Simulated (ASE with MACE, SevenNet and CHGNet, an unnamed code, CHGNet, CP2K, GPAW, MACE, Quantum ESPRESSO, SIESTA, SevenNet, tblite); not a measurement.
# Ge(100) slab, H on the bottom face, dimerised (64 atoms) in machine-learned potentials

Wanted: machine-learned potentials inputs and outputs for Ge(100) slab, H on the bottom face, dimerised (64 atoms), checked against a plane-wave reference.

Main program and level: ASE with MACE, SevenNet and CHGNet; the method is named at each step.

## 1. The structure

The cell holds 64 atoms: 48 Ge and 16 H. Cell: a = 16.003 Å, b = 8.002 Å, c = 17.956 Å, α = 90.0°, β = 90.0°, γ = 90.0°. It derives from Ge (diamond-structure). Diamond-structure Ge (a = 5.658 Å), (100) slab of 6 atomic planes, 4 x 2 surface cells, H on the broken bonds of the bottom face, 10 Å of vacuum; top atoms paired into dimers, p(2x2) buckling; displaced by a Gaussian of 0.02 Å. Then every atom was moved at random, 0.02 Å r.m.s. a Cartesian component (hydrogen 0.6 of that). Regions: slab, 48 atoms (48 Ge); hydrogen, 16 atoms (16 H). Vacuum lies along c.

The yardstick, on the same geometry:

* method: Kohn-Sham DFT, PBE, SSSP efficiency 1.3.0 pseudopotentials, plane waves (Quantum ESPRESSO 7.5); sssp-pbe-1.3.0-efficiency, cutoffs 45/360 Ry, Γ point
* r.m.s. force component: 0.6118 eV/Å
* longest force: 3.712 eV/Å
* time: 4.7 min on 4 MPI ranks of Arm Neoverse V2, shared host
* CPU time: 19 min

## 2. MACE MP-0b3 medium potential

Method: machine-learned interatomic potential MACE MP-0b3 medium, trained on PBE(+U) plane-wave data.

Input file run.py:

```python
import numpy as np
from ase.io import read
import mlip  # loads the published weights by name

atoms = read("structure.xyz")
atoms.calc = mlip.calc("mace-mp-0b3-medium")
energy = atoms.get_potential_energy()
forces = atoms.get_forces()
print(f"energy {energy:.6f} eV")
print("forces (eV/A)")
for i, (a, f) in enumerate(zip(atoms, forces)):
    print(f"{i:4d} {a.symbol:2s} {f[0]:10.5f} {f[1]:10.5f} {f[2]:10.5f}")
```

Input file structure.xyz:

```xyz
64
Lattice="16.00324 0.00000 0.00000 0.00000 8.00162 0.00000 0.00000 0.00000 17.95585" Properties=species:S:1:pos:R:3 pbc="T T T"
Ge 2.01737 2.00449 5.86564
Ge 0.03441 1.97632 7.25632
Ge 0.00016 3.99505 8.70033
Ge 2.01465 0.05273 10.09945
Ge 2.01529 2.01265 11.55603
Ge 0.01008 2.81681 12.91618
Ge 2.04393 5.98313 5.89042
Ge 0.01568 6.01298 7.28361
Ge 15.98692 7.99306 8.71828
Ge 2.06058 4.03498 10.09334
Ge 1.97832 5.99297 11.62605
Ge 0.08482 5.20169 12.26259
Ge 6.04714 2.02657 5.85002
Ge 4.00673 1.96984 7.31503
Ge 4.02353 3.98337 8.71577
Ge 6.03834 7.99578 10.13195
Ge 6.03386 1.99816 11.57075
Ge 4.01185 2.76888 12.27965
Ge 6.05499 6.00658 5.89203
Ge 4.06466 6.01970 7.27248
Ge 4.07170 7.96657 8.72744
Ge 5.98089 3.99017 10.11381
Ge 6.01130 5.95929 11.52532
Ge 3.99633 5.19289 12.90271
Ge 10.02251 1.98296 5.85684
Ge 8.02739 1.97904 7.30713
Ge 8.02466 3.96464 8.73857
Ge 10.00443 7.96457 10.09155
Ge 10.01755 1.92799 11.58332
Ge 8.02338 2.77208 12.96556
Ge 10.03083 5.98569 5.87031
Ge 8.08564 6.05883 7.29833
Ge 8.05795 7.96161 8.71900
Ge 10.05228 4.00057 10.09927
Ge 10.01131 5.93584 11.54956
Ge 8.04147 5.20089 12.23853
Ge 14.01036 1.96776 5.87084
Ge 12.02163 2.00129 7.26404
Ge 12.01779 4.06946 8.72205
Ge 13.94794 7.94481 10.15637
Ge 14.03372 1.98280 11.54274
Ge 11.99891 2.78392 12.30981
Ge 14.03836 5.95625 5.89239
Ge 12.05588 5.95809 7.34143
Ge 12.01875 0.01088 8.72205
Ge 14.01228 3.99329 10.12961
Ge 13.99947 6.01394 11.52801
Ge 12.03732 5.24370 12.95694
H 2.02825 0.74727 4.98688
H 2.01081 3.23073 5.00286
H 2.04825 7.27467 5.03033
H 2.04697 4.74000 4.97377
H 6.04954 0.78336 4.99424
H 5.98409 3.22065 4.98706
H 6.02698 7.23394 4.98670
H 6.02346 4.71543 5.02315
[... 4 atom lines left out ...]
H 14.00460 0.76279 5.00968
H 13.97819 3.24370 4.99191
H 14.00540 7.20802 5.05996
H 14.02252 4.76032 5.03967
```

On the command line:

```
$ OMP_NUM_THREADS=1 python run.py > output.txt
```

The log of the run:

```text
energy -259.376983 eV
forces (eV/A)
   0 Ge    0.18346   -0.46668    0.19392
   1 Ge   -0.27406    0.07430    0.20934
   2 Ge    0.20196   -0.07282   -0.29029
   3 Ge    0.02892   -0.57099    0.39980
   4 Ge   -1.61713   -0.19969   -0.22032
   5 Ge    0.04845   -0.45732   -0.09664
   6 Ge   -0.04293    0.15025   -0.24607
   7 Ge    0.21849   -0.15159    0.02050
   8 Ge   -0.06548    0.05629    0.00041
   9 Ge   -0.44447   -0.11115    0.01285
  10 Ge    2.84129    1.43042   -1.03099
  11 Ge   -2.05715   -1.10905    1.40929
  12 Ge   -0.30148   -0.57726    0.95637
  13 Ge    0.30689    0.03198   -0.42409
  14 Ge    0.03962    0.23679   -0.68124
  15 Ge    0.19980   -0.05495    0.27572
  16 Ge    1.41572   -0.32488   -0.07784
  17 Ge    0.17808    0.91743    1.27687
  18 Ge    0.20270   -0.28647   -0.20334
  19 Ge   -0.14661   -0.33581    0.16765
  20 Ge   -0.32856    0.21058   -0.07145
  21 Ge    0.29222   -0.23426   -0.27273
  22 Ge   -1.45343    0.57357    0.08067
  23 Ge    0.16430    0.19862   -0.02523
[...]
56 H     0.00300   -0.15004   -0.31459
  57 H    -0.02271   -0.20022   -0.08819
  58 H     0.02600    0.01624   -0.13832
  59 H    -0.03911   -0.27262   -0.30804
  60 H    -0.01358   -0.62180   -0.53957
  61 H     0.02145   -0.28172    0.06325
  62 H    -0.02084    0.28937   -0.31608
  63 H     0.00558   -0.75528   -0.66556
```

Banners, paths, timers and routine set-up lines are dropped from the logs unmarked, and long logs keep their key lines alone; longer cuts are marked.

Against the reference:

* r.m.s. force component: 0.5639 eV/Å
* r.m.s. difference of force components: 220.5 meV/Å
* longest difference of force vectors: 991.9 meV/Å
* force difference over r.m.s. force: 36.05 %
* slope of forces against the reference's: 0.8599
* correlation of force components: 0.9328

Length of the force difference by element (eV/Å):

| element | atoms | mean | most |
| --- | --- | --- | --- |
| Ge | 48 | 0.32 | 0.99 |
| H | 16 | 0.34 | 0.45 |

The surroundings of Ge28, picked at random, nearest first, numbered as they follow in the input and with coordinates relative to it.

| atom | x | y | z | distance (Å) | bonds | Fx | Fy | Fz (eV/Å) |
| --- | --- | --- | --- | --- | --- | --- | --- | --- |
| Ge28 | 0.00 | 0.00 | 0.00 | 0.00 | 4 | 0.29 | -0.10 | 0.61 |
| Ge33 | -1.95 | 0.00 | -1.37 | 2.38 | 4 | -0.41 | 0.46 | -0.05 |
| Ge45 | 2.01 | 0.05 | -1.37 | 2.44 | 4 | -0.16 | -0.02 | -0.37 |
| Ge29 | 0.01 | 1.97 | 1.49 | 2.47 | 4 | -1.41 | 0.04 | -0.24 |
| Ge35 | 0.01 | -2.03 | 1.46 | 2.50 | 4 | 2.13 | 1.02 | -0.23 |
| Ge32 | -1.92 | -1.91 | -2.79 | 3.89 | 4 | -0.40 | -0.87 | -0.13 |
| Ge40 | 3.94 | -0.02 | 0.06 | 3.94 | 4 | 0.48 | 0.57 | -0.14 |
| Ge34 | 0.05 | -3.96 | 0.01 | 3.96 | 4 | -0.20 | -0.64 | 0.08 |
| Ge26 | -1.98 | 2.02 | -2.78 | 3.97 | 4 | 0.08 | 0.00 | -0.19 |

Atoms are counted from 1 here, from 0 in the log.

Forces lie 36 % from the reference's.

## 3. SevenNet l3i5 potential

Method: machine-learned interatomic potential SevenNet l3i5, trained on PBE(+U) plane-wave data.

Changes to run.py since step 2:

```diff
@@ -5,3 +5,3 @@
 atoms = read("structure.xyz")
-atoms.calc = mlip.calc("mace-mp-0b3-medium")
+atoms.calc = mlip.calc("7net-l3i5")
 energy = atoms.get_potential_energy()
```

structure.xyz is that of step 2.

The log of the run:

```text
energy -261.705811 eV
forces (eV/A)
   0 Ge    0.17182   -0.35759    0.17414
   1 Ge   -0.26089    0.16168    0.27551
   2 Ge    0.18442    0.02605   -0.52090
   3 Ge    0.03752   -0.49984    0.36065
   4 Ge   -1.63471   -0.32458   -0.23188
   5 Ge    0.07016   -0.27087    0.11149
   6 Ge   -0.01707    0.10320   -0.13514
   7 Ge    0.26574   -0.23030    0.15168
   8 Ge   -0.10238    0.05399   -0.09183
   9 Ge   -0.43199   -0.08171    0.28546
  10 Ge    3.14989    1.56630   -1.08255
  11 Ge   -2.50420   -1.57955    1.36376
  12 Ge   -0.26195   -0.57032    0.79276
  13 Ge    0.29779    0.12668   -0.19685
  14 Ge    0.07266    0.07445   -1.00420
  15 Ge    0.18557   -0.01656    0.23675
  16 Ge    1.37940   -0.45322   -0.07124
  17 Ge    0.21398    1.28935    1.11743
  18 Ge    0.17505   -0.23573   -0.11245
  19 Ge   -0.18549   -0.37972    0.20799
  20 Ge   -0.32080    0.17027   -0.20270
  21 Ge    0.29276   -0.18758    0.01422
  22 Ge   -1.35688    0.63477    0.08736
  23 Ge    0.13210    0.02470    0.15621
[...]
56 H    -0.00039   -0.21933   -0.34933
  57 H    -0.01441   -0.09426   -0.15322
  58 H     0.04900    0.15570   -0.19839
  59 H    -0.07014   -0.35977   -0.31699
  60 H    -0.00651   -0.63232   -0.55017
  61 H     0.03394   -0.16264   -0.02302
  62 H    -0.01355    0.36076   -0.34121
  63 H     0.00912   -0.76899   -0.61657
```

Against the reference:

```yaml
r_m_s_force_component: 0.5987 eV/Å
r_m_s_difference_of_force_components: 260.6 meV/Å
longest_difference_of_force_vectors: 926.6 meV/Å
force_difference_over_r_m_s_force: 42.59 %
slope_of_forces_against_the_reference_s: 0.8881
correlation_of_force_components: 0.9075
```

Against the first run (36 %), the force difference from the reference is 43 %.

## 4. CHGNet 0.3.0 potential

Method: machine-learned interatomic potential CHGNet 0.3.0, trained on PBE(+U) plane-wave data.

Changes to run.py since step 3:

```diff
@@ -5,3 +5,3 @@
 atoms = read("structure.xyz")
-atoms.calc = mlip.calc("7net-l3i5")
+atoms.calc = mlip.calc("chgnet-0.3.0")
 energy = atoms.get_potential_energy()
```

structure.xyz is that of step 3.

The log of the run:

```text
CHGNet v0.3.0 initialized with 412,525 parameters
CHGNet will run on cpu
energy -261.166992 eV
forces (eV/A)
   0 Ge    0.10953   -0.39875    0.36235
   1 Ge   -0.15215    0.05339    0.04344
   2 Ge    0.14912   -0.05870   -0.08139
   3 Ge    0.04003   -0.38685    0.16334
   4 Ge   -1.92784   -0.67330   -0.32319
   5 Ge    0.00821   -0.22132   -0.04261
   6 Ge   -0.02045    0.09534   -0.09665
   7 Ge    0.16954   -0.08213   -0.06391
   8 Ge   -0.08495    0.07881    0.14822
   9 Ge   -0.38938   -0.03204   -0.08695
  10 Ge    3.55302    1.88168   -1.14213
  11 Ge   -2.77588   -1.62906    1.73884
  12 Ge   -0.08288   -0.53680    0.84105
  13 Ge    0.11500   -0.00192   -0.27422
  14 Ge    0.03572    0.12284   -0.50659
  15 Ge    0.17727    0.00474    0.18754
  16 Ge    1.63562   -0.69875   -0.13063
  17 Ge    0.24311    1.24865    1.52057
  18 Ge    0.10117   -0.36561    0.02422
  19 Ge   -0.08097   -0.23572   -0.07635
  20 Ge   -0.26801    0.10917    0.06428
  21 Ge    0.27118   -0.20085   -0.34813
  22 Ge   -1.69638    0.89270   -0.00244
  23 Ge    0.13915    0.06189    0.02988
[...]
56 H    -0.02135    0.18320   -0.39944
  57 H    -0.02747   -0.54438   -0.22203
  58 H     0.01270   -0.34875   -0.25765
  59 H     0.02050    0.13596   -0.40529
  60 H     0.00264   -0.38940   -0.69575
  61 H    -0.00191   -0.69092   -0.08253
  62 H    -0.00794   -0.09765   -0.38923
  63 H     0.00317   -0.26756   -0.69055
```

Compared with the plane-wave run:

| Quantity | Value |
| --- | --- |
| r.m.s. force component | 0.668 eV/Å |
| r.m.s. difference of force components | 261 meV/Å |
| longest difference of force vectors | 1277 meV/Å |
| force difference over r.m.s. force | 42.67 % |
| slope of forces against the reference's | 1.005 |
| correlation of force components | 0.9205 |

Against the first run (36 %), the force difference from the reference is 43 %.

The difference per atom is largest on Ge (0.43 eV/Å on average, against 0.14 on H).

## 5. Side by side

Differences are against the plane-wave reference, forces as r.m.s. over components; share is that over the reference's r.m.s. force, slope the least-squares factor from reference forces to these. Total energies of different programs have different zeros and aren't compared.

| run | Δ force, r.m.s. (meV/Å) | share (%) | slope | cores | CPU time | memory (GiB) |
| --- | --- | --- | --- | --- | --- | --- |
| reference | - | - | - | 4 | 19 min | 5.8 |
| MACE MP-0b3 medium potential | 221 | 36.0 | 0.860 | 1 | - | - |
| SevenNet l3i5 potential | 261 | 42.6 | 0.888 | 1 | - | - |
| CHGNet 0.3.0 potential | 261 | 42.7 | 1.005 | 1 | - | - |

CPU time is summed over cores on a shared host, where runs went side by side, so it is rough. Memory under MPI is the largest rank's times the ranks.

## 6. What came out

```yaml
nearest_in_forces: MACE MP-0b3 medium potential, 36 %
```

Machine-learned potentials differ by 36 % (MACE MP-0b3 medium potential) to 43 % (CHGNet 0.3.0 potential); they were trained on other programs' data. Machine-learned potentials mimic data converged in k, so the reference's own k-point error enters their differences. The runs have no spin polarisation, so any moments at edges, vacancies or dangling bonds can't form. The electronic-structure runs sample only Γ, in a cell whose shortest periodic width is 8 Å, which is coarse for a cell with partly filled levels.

[Also dropped from logs without a mark: logging warnings of Python, and SIESTA's first energy breakdown and zero terms.]

[Logs are printed without paths, hosts, clocks, repeated set-up lines and the standing remarks that a program may print on its own settings, such as how far it seeks lower states.]

[Hosts, paths, dates, database ids (printed as entryN), source tags and the programs' standing remarks are cut or masked in the printed files.]
